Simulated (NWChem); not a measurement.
Molecule: CH₄MgN₂O

```xyz
9

Mg    -0.0011    -0.6901     0.0082
O     -0.0012    -2.4807     0.1071
H     -0.0032    -3.3067    -0.3684
C      0.0000     1.7334     0.0027
N     -0.0002     1.0406    -1.1214
N      0.0000     1.0414     1.1265
H      0.0001     2.8396     0.0023
H     -0.0004     1.5726    -1.9814
H     -0.0002     1.5710     1.9879
```
Atoms are numbered in this order, from 1.

Computed with NWChem. Pople sets run with spherical d functions. The geometry was optimised at PBE0/def2-SVP. GIAO values for the isolated, static molecule; σ is the absolute isotropic shielding, δ = σ(reference) − σ with the isolated reference molecule computed at the same levels (13C: tetramethylsilane, 1H: tetramethylsilane, 15N: ammonia, 17O: water).

For level PBE/pcSseg-1:

```
Property     Result
-----------  ------
σ Mg1 (ppm)   519.6
δ O2 (ppm)    -36.5
δ H3 (ppm)    -0.65
δ C4 (ppm)    167.4
δ N5 (ppm)    157.6
δ H8 (ppm)     4.43
δ H9 (ppm)     4.45
```

Task: Estimate the same quantities for level Hartree-Fock/6-31G*.

Result: σ Mg1 (ppm): 579.9
δ O2 (ppm): -21.6
δ H3 (ppm): -0.07
δ C4 (ppm): 175.0
δ N5 (ppm): 116.5
δ H8 (ppm): 3.63
δ H9 (ppm): 3.70
